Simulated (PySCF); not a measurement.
Gas-phase reaction: 3 BF(OH)₂ + 3 BF ⇌ B₃O₃H₃ + 3 BF₂OH

Method: PySCF energies plus ideal-gas RRHO corrections (1 bar). † marks an energy on the PBE0/def2-TZVP geometry and frequencies; other levels use their own. MP2 and CCSD(T) freeze the core. All species are closed-shell singlets. B3LYP is the form with VWN-RPA correlation. BF(OH)₂, BF₂OH: computed as isolated molecules; such fragments, hydroxides, amides, oligomers or adducts are transient or little studied in the gas. MP2 isn't extrapolated to the basis-set limit; its ΔH°(298 K) is -1068.0 kJ in def2-SVP and -1015.9 kJ in def2-TZVPP. CCSD(T) isn't extrapolated to the basis-set limit; its ΔH°(298 K) is -999.3 kJ in def2-SVP and -953.7 kJ in def2-TZVPP. The harmonic model lacks anharmonicity and excited electronic states, which grow with temperature; levels with a mode under 35 cm⁻¹ are left out. Internal rotation in BF(OH)₂, BF₂OH is treated as a harmonic vibration of one conformer, which makes the entropy rough.

| level | ΔE electronic, kJ | ΔH°(298 K), kJ | ΔS°(298 K), J/K | ΔG°(800 K), kJ |
|---|---|---|---|---|
| B3LYP/def2-TZVP† | -1009 | -999 | -324 | -736 |
| BLYP/def2-TZVP† | -971 | -961 | -324 | -698 |
| CCSD(T)/def2-SVP† | -1009 | -999 | -324 | -736 |
| CCSD(T)/def2-TZVPP† | -964 | -954 | -324 | -690 |
| HF/def2-TZVP† | -975 | -965 | -324 | -702 |
| MP2/def2-SVP† | -1078 | -1068 | -324 | -805 |
| PBE/def2-SVP | -1081 | -1071 | -324 | -808 |
| PBE0/def2-QZVP† | -1033 | -1023 | -324 | -760 |
| LDA/def2-TZVP† | -1133 | -1124 | -324 | -860 |
| ωB97M-V/def2-TZVP† | -992 | -982 | -324 | -719 |
ΔH° is lowest at LDA/def2-TZVP† and highest at CCSD(T)/def2-TZVPP†. No reference value is set beside these.
